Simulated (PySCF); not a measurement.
# From computed data to an observable: refractive index and permittivity of the vapour

C2H3BO3, SMILES OB1OCC1=O.

Geometry: PBE0-D3(BJ)/def2-SVP. This is a generated structure with no PubChem entry under its InChIKey; it may be hypothetical. One conformer was computed; it need not be the lowest.

PBE/def2-TZVP in PySCF gives a mean static polarisability of 45.1 bohr³ and a dipole moment of 0.43 D. Take an ideal gas at 298.15 K and 0.1 bar, whether or not the substance is that volatile.

Problem. Work out n − 1 in the optical limit and the static ε − 1.

Solution. 
Polarisability volume α' = 45.1 × 0.148185 = 6.68 Å³. Number density N = p/kT = 2.43e-6 Å⁻³.
Dilute limit of Lorentz–Lorenz: n − 1 = 2π N α' = 0.00010.
Orientation term of Debye: μ²/(3kT) = 8.098 Å³ × μ²(D²) = 1.50 Å³.
ε − 1 = 4π N (α' + μ²/3kT) = 0.00025. Orientation of the dipole supplies 18 % of the static response; it can't follow optical fields. Vibrational polarisation and dispersion are left out.
